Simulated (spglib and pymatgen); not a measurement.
Film: HoAsSe, Pnma (No. 62), a = 17.4009 Å, b = 3.8790 Å, c = 3.9281 Å, α = β = γ = 90.00°.

Substrate: GaN, P6₃mc (No. 186), a = b = 3.1889 Å, c = 5.1924 Å, α = β = 90.00°, γ = 120.00°; face (100).

### Question
How well do low-index faces of HoAsSe match GaN (100)? Give a small common cell within about 3 % in length and 1 % in angle.

### Answer
This is not unique; one that fits is lattice matching after Zur and McGill, cells up to 250 Å², about 3 % in length and 1 % in angle, strain as put on the film; geometry alone, chemistry at the interface ignored.

| film face | film meshes | substrate meshes | area (Å²) | side 1 (Å) | side 2 (Å) | angle (°) | strain 1 (%) | strain 2 (%) |
|---|---|---|---|---|---|---|---|---|
| (100) | 11 | 10 | 165.6 | 12.19 | 14.12 | 74.2 | -1.8 | +0.6 |
| (010) | none | – | – | – | – | – | – | – |
| (001) | none | – | – | – | – | – | – | – |
| (110) | none | – | – | – | – | – | – | – |

GaN: The structure is the DFT-relaxed one (GGA, GGA+U or r2SCAN) of Materials Project entry mp-804.

Structure: Materials Project mp-1212091, relaxed with DFT. By spglib and pymatgen, symprec 0.01 Å.
